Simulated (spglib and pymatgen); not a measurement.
A powder of Dy(SiPd)2 is tetragonal.

Simulated powder pattern, Cu Kα, λ = 1.54184 Å (kinematic, ideal powder, no thermal factors, no anomalous dispersion; the 18 strongest lines at most, above 1 %, up to 2θ = 90°):

```csv
2θ (°),I/Imax (%)
17.87,3.0
23.33,26
34.74,27
35.68,100
36.20,17
43.85,35
48.12,3.2
50.26,7.4
51.05,11
57.12,13
58.12,17
63.75,11
64.77,15
69.52,8.4
74.69,2.9
75.25,21
75.57,7.5
76.83,3.2
```

Problem. Index the lines and give the lattice centring and cell parameters.

Solution. Centring I, a = b = 4.129 Å, c = 9.926 Å, α = β = γ = 90.00°. Lines: 17.87° (002), 23.33° (101), 34.74° (103), 35.68° (112), 36.20° (004), 43.85° (200), 48.12° (114), 50.26° (211), 51.05° (105), 57.12° (213), 58.12° (204), 63.75° (220), 64.77° (116), 69.52° (215), 74.69° (303), 75.25° (312), 75.57° (224), 76.83° (008). The structure behind the pattern has space group I4/mmm (No. 139); the lines alone need not fix it.

Structure: Materials Project mp-3301, relaxed with DFT. Worked out with spglib and pymatgen to 0.01 Å.
